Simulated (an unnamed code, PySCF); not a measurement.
Bond stretch in NaH, singlet. Each curve is given relative to its own lowest point near equilibrium.

| R / Å | A | B | C |
|---|---|---|---|
| 1.41 | 1.222 | 1.017 | 1.123 |
| 1.51 | 0.708 | 0.565 | 0.638 |
| 1.64 | 0.293 | 0.213 | 0.254 |
| 1.68 | 0.209 | 0.145 | 0.179 |
| 1.76 | 0.090 | 0.053 | 0.073 |
| 1.84 | 0.024 | 0.009 | 0.017 |
| 1.89 | 0.005 | 0.000 | 0.003 |
| 1.92 | 0.000 | 0.001 | 0.000 |
| 2.00 | 0.008 | 0.022 | 0.012 |
| 2.06 | 0.032 | 0.052 | 0.037 |
| 2.23 | 0.154 | 0.186 | 0.157 |
| 2.36 | 0.285 | 0.319 | 0.281 |
| 2.57 | 0.530 | 0.562 | 0.512 |
| 2.86 | 0.892 | 0.908 | 0.841 |
| 3.09 | 1.172 | 1.147 | 1.084 |
| 3.47 | 1.596 | 1.409 | 1.416 |
| 3.78 | 1.895 | 1.549 | 1.609 |
| 4.17 | 2.211 | 1.672 | 1.758 |
| 4.70 | 2.546 | 1.778 | 1.849 |
| 5.20 | 2.782 | 1.839 | 1.880 |
| 5.64 | 2.941 | 1.871 | 1.890 |
| 6.61 | 3.173 | 1.910 | 1.895 |
| 7.59 | 3.297 | 2.031 | 1.896 |

Energies in eV.

**Question.** Assign the columns to these levels of theory: restricted B3LYP/LANL2DZ, with its core potentials past Ne run with PySCF; CCSD(T) on UHF/cc-pVTZ, frozen core in the unnamed code; PySCF 2.14.0 with unrestricted TPSSh/cc-pVTZ.

**Answer.** A is RKS-B3LYP/LANL2DZ; B is UKS-TPSSh; C is UCCSD(T).

The restricted form behind RKS-B3LYP/LANL2DZ keeps the bonding electrons paired and can't separate into open-shell fragments. The unrestricted determinant behind UKS-TPSSh is spin-contaminated at 3.09 to 7.59 Å (<S²> up to 1.0, against 0.00 for a pure singlet). The unrestricted determinant behind UCCSD(T) is spin-contaminated at 2.36 to 7.59 Å (<S²> up to 1.0, against 0.00 for a pure singlet). With two correlated electrons CCSD is exact in the basis where it finds the lowest root (UCCSD(T)).
